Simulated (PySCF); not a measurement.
Gas-phase reaction: 6 SiH3 + 2 CHF ⇌ i-Si4H10 + SiH2F2 + ethylsilane

Energies from PySCF, thermal terms from the rigid-rotor harmonic-oscillator model, ideal gas at 1 bar. † marks an energy on the PBE0/def2-TZVP geometry and frequencies; other levels use their own. MP2 freezes the core. 6-31G* has spherical d functions here. Open shells (unrestricted): SiH3 (multiplicity 2); the rest are closed-shell singlets. B3LYP is the form with VWN-RPA correlation. CHF: computed as isolated molecules; such fragments, hydroxides, amides, oligomers or adducts are transient or little studied in the gas. MP2 isn't extrapolated to the basis-set limit; its ΔH°(298 K) is -2073.2 kJ in def2-SVP and -2171.7 kJ in def2-TZVPP. The harmonic model lacks anharmonicity and excited electronic states, which grow with temperature; levels with a mode under 35 cm⁻¹ are left out. Internal rotation in i-Si4H10, ethylsilane is treated as a harmonic vibration of one conformer, which makes the entropy rough.

| level | ΔE electronic, kJ | ΔH°(298 K), kJ | ΔS°(298 K), J/K | ΔG°(2500 K), kJ |
|---|---|---|---|---|
| B3LYP/6-31G* | -2106 | -2010 | -779 | -177 |
| B3LYP/def2-TZVP† | -2108 | -2016 | -779 | -187 |
| BLYP/def2-TZVP† | -2039 | -1947 | -779 | -118 |
| HF/6-31G* | -1858 | -1760 | -785 | 97 |
| HF/def2-TZVP† | -1842 | -1750 | -779 | 79 |
| MP2/def2-SVP† | -2165 | -2073 | -779 | -244 |
| PBE/def2-SVP | -2133 | -2043 | -779 | -218 |
| PBE/def2-TZVP† | -2155 | -2063 | -779 | -234 |
| r2SCAN/def2-TZVP† | -2178 | -2086 | -779 | -257 |
| ωB97X-V/def2-TZVP† | -2239 | -2146 | -779 | -317 |
ΔH° is lowest at ωB97X-V/def2-TZVP† and highest at HF/def2-TZVP†. No reference value is set beside these.
